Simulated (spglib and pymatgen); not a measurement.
Space group I4₁/amd, origin choice 1 (No. 141); a = b = 5.6459 Å, c = 9.2193 Å, α = β = γ = 90.00°

```
atom  site  symmetry       x       y       z
----  ----  --------  ------  ------  ------
Li      8d     .2/m.  0.2500  0.0000  0.3750
Mn      8c     .2/m.  0.0000  0.2500  0.1250
O      16h       .m.  0.2314  0.0000  0.1272
```

Q: Do the factor-group analysis of the Γ-point phonons.

A: Point group 4/mmm, 16 atoms in the primitive cell, 48 modes. Γ = 2A1g + A2g + 2B1g + B2g + 3Eg + 3A1u + 6A2u + 3B1u + 6B2u + 9Eu. Acoustic: A2u + Eu. IR active: 5A2u + 8Eu. Raman active: 2A1g + 2B1g + B2g + 3Eg. Silent: A2g + 3A1u + 3B1u + 6B2u. (Labels as in phonopy's character tables, standard setting.)

The structure is the DFT-relaxed one (GGA, GGA+U or r2SCAN) of Materials Project entry mp-556415. (spglib and pymatgen; tolerance 0.01 Å.)
